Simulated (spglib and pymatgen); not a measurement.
```yaml
crystal:
  lattice:
    - [-4.48490, 4.48490, 5.19171]
    - [4.48490, -4.48490, 5.19171]
    - [4.48490, 4.48490, -5.19171]
  atoms:
    - { symbol: Rb, position: [0.10216, 0.34635, 0.85149] }
    - { symbol: Rb, position: [0.65365, 0.50514, 0.75581] }
    - { symbol: Rb, position: [0.49486, 0.25067, 0.14851] }
    - { symbol: Rb, position: [0.74933, 0.89784, 0.24419] }
    - { symbol: Rb, position: [0.64784, 0.99933, 0.74419] }
    - { symbol: Rb, position: [0.09635, 0.35216, 0.35149] }
    - { symbol: Rb, position: [0.25514, 0.90365, 0.25581] }
    - { symbol: Rb, position: [0.00067, 0.74486, 0.64851] }
    - { symbol: O, position: [0.67965, 0.17965, 0.50000] }
    - { symbol: O, position: [0.82035, 0.32035, 0.50000] }
    - { symbol: O, position: [0.07035, 0.07035, 0.00000] }
    - { symbol: O, position: [0.92965, 0.92965, 0.00000] }
    - { symbol: O, position: [0.78755, 0.43487, 0.09782] }
    - { symbol: O, position: [0.56513, 0.66295, 0.35268] }
    - { symbol: O, position: [0.33705, 0.68973, 0.90218] }
    - { symbol: O, position: [0.31027, 0.21245, 0.64732] }
    - { symbol: O, position: [0.96245, 0.56027, 0.14732] }
    - { symbol: O, position: [0.18487, 0.03755, 0.59782] }
    - { symbol: O, position: [0.41295, 0.81513, 0.85268] }
    - { symbol: O, position: [0.43973, 0.58705, 0.40218] }
```

**Question.** Compute the reciprocal basis b1, b2, b3 (a_i·b_j = 2π δ_ij).

**Answer.** rows in 1/Å:
```
0.0000  0.7005  0.6051
0.7005  0.0000  0.6051
0.7005  0.7005  0.0000
```

Zone volume 0.5938 Å⁻³.

**Question.** How many irreducible k-points remain of a Γ-centred 4×4×4 mesh, with time reversal?

**Answer.** 13 of 64.

Structure: Materials Project mp-1188205, relaxed with DFT. (spglib and pymatgen; tolerance 0.01 Å.)
